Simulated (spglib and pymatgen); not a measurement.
Cs₂CeAgI₆ in Fm-3m

Space group Fm-3m (No. 225); a = b = c = 12.369 Å, α = β = γ = 90.00°

| atom | site | symmetry | x | y | z |
|---|---|---|---|---|---|
| Cs | 8c | -43m | 0.2500 | 0.2500 | 0.2500 |
| Ce | 4b | m-3m | 0.5000 | 0.5000 | 0.5000 |
| Ag | 4a | m-3m | 0.0000 | 0.0000 | 0.0000 |
| I | 24e | 4m.m | 0.0000 | 0.0000 | 0.2469 |

Question: Generate every atomic position in the conventional cell.

Answer: 40 atoms, in fractional coordinates:

| atom | x | y | z |
|---|---|---|---|
| Cs | 0.2500 | 0.2500 | 0.2500 |
| Cs | 0.2500 | 0.2500 | 0.7500 |
| Cs | 0.2500 | 0.7500 | 0.2500 |
| Cs | 0.2500 | 0.7500 | 0.7500 |
| Cs | 0.7500 | 0.2500 | 0.2500 |
| Cs | 0.7500 | 0.2500 | 0.7500 |
| Cs | 0.7500 | 0.7500 | 0.2500 |
| Cs | 0.7500 | 0.7500 | 0.7500 |
| Ce | 0.0000 | 0.0000 | 0.5000 |
| Ce | 0.0000 | 0.5000 | 0.0000 |
| Ce | 0.5000 | 0.0000 | 0.0000 |
| Ce | 0.5000 | 0.5000 | 0.5000 |
| Ag | 0.0000 | 0.0000 | 0.0000 |
| Ag | 0.0000 | 0.5000 | 0.5000 |
| Ag | 0.5000 | 0.0000 | 0.5000 |
| Ag | 0.5000 | 0.5000 | 0.0000 |
| I | 0.0000 | 0.0000 | 0.2469 |
| I | 0.0000 | 0.0000 | 0.7531 |
| I | 0.0000 | 0.2469 | 0.0000 |
| I | 0.0000 | 0.2531 | 0.5000 |
| I | 0.0000 | 0.5000 | 0.2531 |
| I | 0.0000 | 0.5000 | 0.7469 |
| I | 0.0000 | 0.7469 | 0.5000 |
| I | 0.0000 | 0.7531 | 0.0000 |
| I | 0.2469 | 0.0000 | 0.0000 |
| I | 0.2469 | 0.5000 | 0.5000 |
| I | 0.2531 | 0.0000 | 0.5000 |
| I | 0.2531 | 0.5000 | 0.0000 |
| I | 0.5000 | 0.0000 | 0.2531 |
| I | 0.5000 | 0.0000 | 0.7469 |
| I | 0.5000 | 0.2469 | 0.5000 |
| I | 0.5000 | 0.2531 | 0.0000 |
| I | 0.5000 | 0.5000 | 0.2469 |
| I | 0.5000 | 0.5000 | 0.7531 |
| I | 0.5000 | 0.7469 | 0.0000 |
| I | 0.5000 | 0.7531 | 0.5000 |
| I | 0.7469 | 0.0000 | 0.5000 |
| I | 0.7469 | 0.5000 | 0.0000 |
| I | 0.7531 | 0.0000 | 0.0000 |
| I | 0.7531 | 0.5000 | 0.5000 |

Structure: Materials Project mp-1113271, relaxed with DFT. Analysis: spglib and pymatgen, 0.01 Å.
